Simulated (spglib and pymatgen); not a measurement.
A powder of MgSnF$_{6}$ is trigonal.

Simulated powder pattern, Fe Kα, λ = 1.93735 Å (kinematic, ideal powder, no thermal factors, no anomalous dispersion; the 18 strongest lines at most, above 1 %, up to 2θ = 90°):

| 2θ (°) | I/Imax (%) |
|---|---|
| 24.29 | 18 |
| 26.36 | 43 |
| 29.94 | 100 |
| 41.54 | 24 |
| 44.14 | 11 |
| 48.70 | 8.7 |
| 51.01 | 29 |
| 52.14 | 7.1 |
| 54.25 | 7.3 |
| 62.21 | 17 |
| 64.92 | 3.7 |
| 68.68 | 27 |
| 70.65 | 7.0 |
| 72.43 | 13 |
| 73.96 | 4.9 |
| 79.41 | 10 |
| 81.20 | 11 |
| 84.53 | 4.4 |

### Question
What lattice and cell parameters give these lines?

### Answer
Centring R, a = 5.156 Å, b = 5.156 Å, c = 13.812 Å, α = 90.00°, β = 90.00°, γ = 120.00°. Lines: 24.29° (0003), 26.36° (1 0 -1 1), 29.94° (0 1 -1 2), 41.54° (1 0 -1 4), 44.14° (1 1 -2 0), 48.70° (0 1 -1 5), 51.01° (2 -1 -1 3)+(1 1 -2 3), 52.14° (0 2 -2 1), 54.25° (2 0 -2 2), 62.21° (0 2 -2 4), 64.92° (1 0 -1 7), 68.68° (2 -1 -1 6)+(1 1 -2 6), 70.65° (3 -1 -2 1)+(2 1 -3 1), 72.43° (1 2 -3 2)+(3 -2 -1 2), 73.96° (0 1 -1 8), 79.41° (3 -1 -2 4)+(2 1 -3 4), 81.20° (3 0 -3 0), 84.53° (3 -2 -1 5)+(1 2 -3 5). The structure behind the pattern has space group R-3, hexagonal axes (No. 148); the lines alone need not fix it.

Structure: Materials Project mp-1397451, relaxed with DFT. By spglib and pymatgen, symprec 0.01 Å.
